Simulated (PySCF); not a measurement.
H5NO3Zr, SMILES [OH][Zr]([NH2])([OH])[OH], multiplicity 1. The structure is a stationary point at B3LYP-D3(BJ)/def2-SVP. The spin state was assumed, not searched. The structure was generated by enumeration; whether it is a known compound was not checked. The def2 effective core potentials stand for the cores of Zr; spin–orbit coupling is left out. Other conformers were not sampled.

Computed equilibrium geometry at B3LYP-D3(BJ)/def2-SVP (PySCF confirms it by a frequency run) as a Z-matrix, and its point group (one conformer of several):
point group Cs.
```
Zr
O 1 1.9409
H 2 0.9582 1 164.60
O 1 1.9409 2 115.64 3 73.09
H 4 0.9582 1 164.60 2 -73.09
O 1 1.9465 2 108.61 3 -49.26
H 6 0.9583 1 160.99 2 -116.74
N 1 2.0531 2 106.56 3 -168.72
H 8 1.0195 1 125.97 2 28.44
H 8 1.0195 9 108.06 1 -179.24
```
